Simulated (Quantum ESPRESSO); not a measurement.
# Quadrupole interaction in Cs₂RbAsF₆

```
CELL_PARAMETERS angstrom
      0.00000     4.79497     4.79497
      4.79497     0.00000     4.79497
      4.79497     4.79497     0.00000
ATOMIC_POSITIONS crystal
  Cs 0.75000 0.75000 0.75000
  Cs 0.25000 0.25000 0.25000
  Rb 0.50000 0.50000 0.50000
  As 0.00000 0.00000 0.00000
  F  0.78293 0.21707 0.21707
  F  0.21707 0.78293 0.78293
  F  0.21707 0.78293 0.21707
  F  0.78293 0.21707 0.78293
  F  0.21707 0.21707 0.78293
  F  0.78293 0.78293 0.21707
```
The geometry is a computed Materials Project entry, not a measured one. It is Cs2RbAsF6 in Fm-3m; whether this form has been observed was not checked. Stability against distortions was not tested.

Convention: |Vzz| is the largest principal value, η_Q = (Vxx − Vyy)/Vzz, |C_Q| = |eQVzz/h|. Cores are frozen. Against all-electron runs on small test molecules, this scheme's |Vzz| missed by −6 to +4 % (−29 % in KF) on F.

Quadrupole moments taken as inputs (sizes, barn, from the tables of PySCF and pymatgen): ¹³³Cs 0.00343, ⁸⁵Rb 0.276, ⁷⁵As 0.314.

Q: What do the calculations give at each independent site (field gradients by a PBE PAW density (pw.x of a modified build of Quantum ESPRESSO, JTH datasets) with the all-electron reconstruction of Petrilli and co-workers, 22.5 Ha, k-mesh 4×4×4 through Γ)?

A: 
```csv
site,site symmetry,Vzz (a.u.),η_Q,∣C_Q∣ (MHz)
"Cs (atoms 1, 2)",-43m,0,–,0 (¹³³Cs)
Rb (atom 3),m-3m,0,–,0 (⁸⁵Rb)
As (atom 4),m-3m,0,–,0 (⁷⁵As)
"F (atoms 5, 6, 7, 8, 9, 10)",4mm,0.726,0.00,–
```
